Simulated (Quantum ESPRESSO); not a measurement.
Cs3SbBr6, space group Fm-3m (No. 225):

```yaml
crystal:
  lattice:
    - [0.00000, 6.23034, 6.23034]
    - [6.23034, 0.00000, 6.23034]
    - [6.23034, 6.23034, 0.00000]
  atoms:
    - { symbol: Cs, position: [0.75000, 0.75000, 0.75000] }
    - { symbol: Cs, position: [0.25000, 0.25000, 0.25000] }
    - { symbol: Cs, position: [0.50000, 0.50000, 0.50000] }
    - { symbol: Sb, position: [0.00000, 0.00000, 0.00000] }
    - { symbol: Br, position: [0.77375, 0.22625, 0.22625] }
    - { symbol: Br, position: [0.22625, 0.77375, 0.77375] }
    - { symbol: Br, position: [0.22625, 0.77375, 0.22625] }
    - { symbol: Br, position: [0.77375, 0.22625, 0.77375] }
    - { symbol: Br, position: [0.22625, 0.22625, 0.77375] }
    - { symbol: Br, position: [0.77375, 0.77375, 0.22625] }
```
The geometry is a computed Materials Project entry, not a measured one. It is Cs3SbBr6 in Fm-3m; whether this form has been observed was not checked. Stability against distortions was not tested.

| site | Wyckoff letter | site symmetry |
|---|---|---|
| Cs1 | c | -43m |
| Cs2 | b | m-3m |
| Sb | a | m-3m |
| Br | e | 4mm |

Cores are frozen. Against all-electron runs on small test molecules, this scheme's |Vzz| missed by −5 % on Br.

Where does symmetry force the field gradient to vanish or to be axial, and what does the PAW reconstruction of the field gradient on a scalar-relativistic PBE ground state (a modified build of Quantum ESPRESSO, JTH datasets) give?


| site | by symmetry | Vzz (a.u.) | η_Q |
|---|---|---|---|
| Cs1 | vanishes (cubic site) | 0 | – |
| Cs2 | vanishes (cubic site) | 0 | – |
| Sb | vanishes (cubic site) | 0 | – |
| Br | axial, η = 0 (an axis of order 3 or more) | 2.238 | 0.00 |
